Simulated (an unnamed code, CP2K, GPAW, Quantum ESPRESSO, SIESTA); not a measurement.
**Nb3Au (P1, 4 atoms in the cell) computed with different codes at matched settings**

Self-consistent single point.

```
Nb3Au
1.0
    1.73914    -2.20603     0.00000
    1.73914     2.20603     0.00000
    0.00000     0.00000     9.35246
Nb Au
3 1
Direct
  0.47340   0.54183   0.74705
  0.51012   0.49404   0.24618
  0.99727   0.02092   0.51328
  0.01921   0.94321   0.99349
```

Shared settings, as the unnamed code writes them: kpoints.mp_grid.grid = 7 7 2; scf.occupations.method = gaussian; scf.occupations.width = 0.2 eV. Potentials and cutoffs stand in the table.

```json
[
 {"code": "Quantum ESPRESSO", "model": "LDA (PZ), GBRV 1.5 ultrasoft (LDA) pseudopotentials", "pressure (GPa)": "-9.68", "largest force (eV/Å)": "1.324", "cutoff": "40 Ry"},
 {"code": "unnamed code", "model": "LDA (PW92), PAW files made with PBE", "pressure (GPa)": "-9.45", "largest force (eV/Å)": "1.321", "cutoff": "default"},
 {"code": "GPAW", "model": "LDA (Perdew-Wang 92), GPAW PAW datasets LDA (gpaw-data 1.0.1)", "pressure (GPa)": "-9.61", "largest force (eV/Å)": "1.280", "cutoff": "600 eV"},
 {"code": "SIESTA", "model": "LDA PW92, numerical atomic orbitals DZP, PseudoDojo LDA standard norm-conserving potentials (rewritten from UPF to PSML)", "pressure (GPa)": "-10.98", "largest force (eV/Å)": "1.454", "cutoff": "grid 350 Ry"},
 {"code": "CP2K", "model": "LDA (Pade form), GPW, DZVP-MOLOPT-SR-GTH basis, GTH-PADE potentials (GTH_POTENTIALS)", "pressure (GPa)": "-12.23", "largest force (eV/Å)": "1.214", "cutoff": "grid 500 Ry"}
]
```

Size of the force on each atom (eV/Å): Sizes of forces hide their directions.

```tsv
code	Nb1	Nb2	Nb3	Au4
Quantum ESPRESSO	0.880	0.300	1.324	0.441
unnamed code	0.874	0.303	1.321	0.441
GPAW	0.787	0.352	1.280	0.449
SIESTA	0.986	0.317	1.454	0.480
CP2K	0.768	0.307	1.214	0.445
```

On the unnamed code's run: spin-orbit coupling is off. Spin polarisation is off.

The spread over the programs that give each value: pressure within 2.78 GPa; largest force within 0.240 eV/Å.

SIESTA and CP2K use small atom-centred bases, whose incompleteness enters pressures, forces and empty levels differently from a plane-wave cutoff. The unnamed code's pressure is given at a fixed set of plane waves, as the other plane-wave codes print theirs. The same LDA comes in different parametrisations, which differ slightly. In the pressure, SIESTA (by 1.37) and CP2K (by 2.62) lie more than 1 GPa from the median of the plane-wave programs. In the force vectors, GPAW (by 0.103), SIESTA (by 0.133) and CP2K (by 0.131) lie more than 0.08 eV/Å from the median of the plane-wave programs.

The shared mesh is coarse (it stands for a supercell whose shortest vector is 19 Å), so the values are not converged in it.

The starting cell comes from a database of computed structures (which also holds hypothetical and non-ambient phases and stackings), without a prior relaxation at this level. Its atoms were displaced at random from the sites of space group no. 65.

Keys are those of the unnamed code.
